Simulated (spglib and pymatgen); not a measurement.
Space group Fm-3m (No. 225); a = b = c = 12.3430 Å, α = β = γ = 90.00°

| atom | site | symmetry | x | y | z |
|---|---|---|---|---|---|
| La | 8c | -43m | 0.2500 | 0.2500 | 0.2500 |
| La | 4a | m-3m | 0.0000 | 0.0000 | 0.0000 |
| P | 24e | 4m.m | 0.0000 | 0.0000 | 0.2635 |
| Pd | 32f | .3m | 0.3862 | 0.3862 | 0.3862 |
| Pd | 48h | m.m2 | 0.0000 | 0.1736 | 0.1736 |

**Question.** List the strongest reflections for Cu Kα radiation (λ = 1.54184 Å).

**Answer.** Simulated powder pattern, Cu Kα, λ = 1.54184 Å (kinematic, ideal powder, no thermal factors, no anomalous dispersion; the 30 strongest lines at most, above 1 %, up to 2θ = 90°):

| 2θ (°) | I/Imax (%) | hkl |
|---|---|---|
| 23.91 | 2.0 | (311) |
| 32.44 | 23 | (420) |
| 35.63 | 28 | (422) |
| 37.88 | 100 | (333)+(511) |
| 41.38 | 29 | (440) |
| 43.37 | 25 | (531) |
| 44.02 | 9.4 | (600)+(442) |
| 46.53 | 1.7 | (620) |
| 48.35 | 1.3 | (533) |
| 48.95 | 12 | (622) |
| 53.54 | 3.3 | (640) |
| 59.96 | 4.2 | (800) |
| 61.49 | 1.8 | (733) |
| 62.00 | 7.2 | (644)+(820) |
| 64.01 | 27 | (660)+(822) |
| 65.49 | 13 | (751)+(555) |
| 65.98 | 1.4 | (662) |
| 67.92 | 2.4 | (840) |
| 69.36 | 5.7 | (911)+(753) |
| 73.14 | 3.5 | (931) |
| 75.46 | 17 | (844) |
| 76.84 | 9.0 | (933)+(771) |
| 77.30 | 3.8 | (860)+(10 0 0) |
| 80.49 | 1.4 | (951)+(773) |
| 80.94 | 1.5 | (666)+(10 2 2) |
| 84.10 | 2.7 | (953) |
| 84.55 | 3.5 | (10 4 0)+(864) |
| 86.34 | 1.8 | (10 4 2) |
| 87.69 | 2.7 | (11 1 1)+(775) |
| 89.92 | 1.5 | (880) |

The structure is the DFT-relaxed one (GGA, GGA+U or r2SCAN) of Materials Project entry mp-1211429. Worked out with spglib and pymatgen to 0.01 Å.
